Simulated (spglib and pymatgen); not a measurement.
Space group Fm-3m (No. 225); a = b = c = 10.6805 Å, α = β = γ = 90.00°

```
atom  site  symmetry       x       y       z
----  ----  --------  ------  ------  ------
Be     32f       .3m  0.3261  0.3261  0.3261
Be     24d      m.mm  0.0000  0.2500  0.2500
Be      4a      m-3m  0.0000  0.0000  0.0000
Nb     24e      4m.m  0.0000  0.0000  0.2965
Ni     32f       .3m  0.1223  0.1223  0.1223
```

How many optical modes are there at Γ, of which symmetry, and which show in IR and Raman spectra?

Point group m-3m, 29 atoms in the primitive cell, 87 modes. Γ = 3A1g + 3Eg + 3T1g + 5T2g + 3A2u + 3Eu + 10T1u + 5T2u. Acoustic: T1u. IR active: 9T1u. Raman active: 3A1g + 3Eg + 5T2g. Silent: 3T1g + 3A2u + 3Eu + 5T2u. (Labels as in phonopy's character tables, standard setting.)

Structure: Materials Project mp-1214229, relaxed with DFT. (spglib and pymatgen; tolerance 0.01 Å.)
